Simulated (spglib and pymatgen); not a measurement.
Space group Immm (No. 71); a = 4.0691 Å, b = 5.2836 Å, c = 8.1163 Å, α = β = γ = 90.00°

| atom | site | symmetry | x | y | z |
|---|---|---|---|---|---|
| Tm | 4j | mm2 | 0.0000 | 0.5000 | 0.2059 |
| Ga | 2a | mmm | 0.0000 | 0.0000 | 0.0000 |
| Co | 4h | m2m | 0.0000 | 0.2152 | 0.5000 |

Task: Decompose the zone-centre vibrations into irreducible representations and say which are IR or Raman active.

Result: Point group mmm, 5 atoms in the primitive cell, 15 modes. Γ = 2Ag + B1g + B2g + 2B3g + 3B1u + 3B2u + 3B3u. Acoustic: B1u + B2u + B3u. IR active: 2B1u + 2B2u + 2B3u. Raman active: 2Ag + B1g + B2g + 2B3g. Silent: none. (Labels as in phonopy's character tables, standard setting.)

Structure: Materials Project mp-1206838, relaxed with DFT. Worked out with spglib and pymatgen to 0.01 Å.
